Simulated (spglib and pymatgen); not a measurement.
**La$_{3}$BeSbS$_{7}$ in P6₃**

Space group P6₃ (No. 173); a = 10.295 Å, b = 10.295 Å, c = 6.253 Å, α = 90.00°, β = 90.00°, γ = 120.00°

```json
[
 {"atom": "La", "site": "6c", "symmetry": "1", "x": "0.1369", "y": "0.3963", "z": "0.2458"},
 {"atom": "Be", "site": "2b", "symmetry": "3..", "x": "0.6667", "y": "0.3333", "z": "0.1597"},
 {"atom": "Sb", "site": "2a", "symmetry": "3..", "x": "0.0000", "y": "0.0000", "z": "0.4894"},
 {"atom": "S", "site": "6c", "symmetry": "1", "x": "0.2506", "y": "0.1627", "z": "0.2860"},
 {"atom": "S", "site": "6c", "symmetry": "1", "x": "0.5201", "y": "0.1165", "z": "0.0268"},
 {"atom": "S", "site": "2b", "symmetry": "3..", "x": "0.3333", "y": "0.6667", "z": "0.0069"}
]
```

Question: Can this crystal be polar, piezoelectric or chiral, and how many independent tensor components has it?

Answer: 
* **Point group**: 6
* **Centre of inversion**: no
* **Chiral (Sohncke) group**: yes
* **Spontaneous polarisation**: allowed, components z
* **Dielectric tensor**: 2 independent; non-zero ε11, ε22, ε33
* **Piezoelectric tensor**: 4 independent; non-zero d14, d15, d24, d25, d31, d32, d33
* **Elastic tensor**: 5 independent; non-zero C11, C12, C13, C22, C23, C33, C44, C55, C66

(Cartesian frame: a along x, b in the xy plane; Voigt indices.)

The structure is the DFT-relaxed one (GGA, GGA+U or r2SCAN) of Materials Project entry mp-1191568. (spglib and pymatgen; tolerance 0.01 Å.)
